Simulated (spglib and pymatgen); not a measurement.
A powder of Ba3CaRu2O9 is hexagonal.

Simulated powder pattern, Cu Kα1, λ = 1.54056 Å (kinematic, ideal powder, no thermal factors, no anomalous dispersion; the 18 strongest lines at most, above 1 %, up to 2θ = 90°):

```
2θ (°)  I/Imax (%)
------  ----------
24.83           23
29.53           61
29.85          100
34.72           12
36.71          8.4
38.59          7.8
39.20           19
42.48           38
46.10           14
46.43          7.6
52.79           22
52.98           20
55.89           12
56.18          7.1
62.00           19
64.65           12
70.15           10
85.90           10
```

Task: Assign Miller indices and find the cell.

Result: Centring P, a = 5.982 Å, b = 5.982 Å, c = 14.886 Å, α = 90.00°, β = 90.00°, γ = 120.00°. Lines: 24.83° (1 0 -1 3), 29.53° (1 0 -1 4), 29.85° (1 1 -2 0), 34.72° (1 0 -1 5), 36.71° (2 0 -2 2), 38.59° (1 1 -2 4), 39.20° (2 0 -2 3), 42.48° (2 0 -2 4), 46.10° (1 0 -1 7), 46.43° (2 0 -2 5), 52.79° (2 1 -3 4), 52.98° (3 0 -3 0), 55.89° (2 0 -2 7), 56.18° (2 1 -3 5), 62.00° (2 2 -4 0), 64.65° (2 1 -3 7), 70.15° (3 1 -4 4), 85.90° (4 1 -5 0). The structure behind the pattern has space group P-62c (No. 190); the lines alone need not fix it.

Coordinates from mp-541485 of the Materials Project (computed, not measured). Analysis: spglib and pymatgen, 0.01 Å.
